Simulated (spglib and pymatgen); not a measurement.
Data:

```
YbFe2
1.0
    5.07048     0.00000     0.00000
   -2.53524     4.39116     0.00000
    0.00000     0.00000     8.27955
Yb Fe
4 8
Direct
  0.33333   0.66667   0.43583
  0.66667   0.33333   0.56417
  0.66667   0.33333   0.93583
  0.33333   0.66667   0.06417
  0.00000   0.00000   0.50000
  0.00000   0.00000   0.00000
  0.83574   0.16426   0.25000
  0.16426   0.83574   0.75000
  0.67148   0.83574   0.75000
  0.32852   0.16426   0.25000
  0.83574   0.67148   0.25000
  0.16426   0.32852   0.75000
```

Problem. What is the symmetry of this crystal? Give space group, standard cell and sites.

Solution. Hexagonal, point group 6/mmm, Pearson symbol hP12; the primitive cell holds 12 atoms. Sites, in one of the equivalent choices of origin:

Space group P6₃/mmc (No. 194); a = 5.070 Å, b = 5.070 Å, c = 8.280 Å, α = 90.00°, β = 90.00°, γ = 120.00°

```csv
atom,site,symmetry,x,y,z
Yb,4f,3m.,0.3333,0.6667,0.0642
Fe,2a,-3m.,0.0000,0.0000,0.0000
Fe,6h,mm2,0.3285,0.1643,0.2500
```

Structure: Materials Project mp-1103467, relaxed with DFT. By spglib and pymatgen, symprec 0.01 Å.
